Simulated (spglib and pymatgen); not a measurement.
**Lu2Pt2O7: one structure**

```cif
data_Lu16O56Pt16
_chemical_formula_sum 'Lu16 Pt16 O56'
_space_group_name_H-M_alt 'Fd-3m :1'
_space_group_IT_number 227
_space_group_name_Hall 'F 4d 2 3 -1d'
_cell_length_a 10.04434
_cell_length_b 10.04434
_cell_length_c 10.04434
_cell_angle_alpha 90.000
_cell_angle_beta 90.000
_cell_angle_gamma 90.000
loop_
_atom_site_label
_atom_site_type_symbol
_atom_site_symmetry_multiplicity
_atom_site_Wyckoff_symbol
_atom_site_fract_x
_atom_site_fract_y
_atom_site_fract_z
_atom_site_occupancy
Lu1 Lu 16 c 0.12500 0.12500 0.12500 1
Pt1 Pt 16 d 0.62500 0.62500 0.62500 1
O1 O 48 f 0.00000 0.00000 0.28044 1
O2 O 8 a 0.00000 0.00000 0.00000 1
```

Q: Treat the ions as point charges Lu +3, Pt +4, O -2: what are the Madelung potentials and the lattice sum per formula unit?

A: Ewald energy -437.20 eV per Lu2Pt2O7 (-42183 kJ/mol). Potentials: Lu (16c) -33.69 V, Pt (16d) -42.75 V, O (48f) 24.01 V, O (8a) 21.09 V (zero of potential: the cell average). This is the point-charge term alone, without repulsion, polarisation or covalency.

The structure is the DFT-relaxed one (GGA, GGA+U or r2SCAN) of Materials Project entry mp-753414. Worked out with spglib and pymatgen to 0.01 Å.
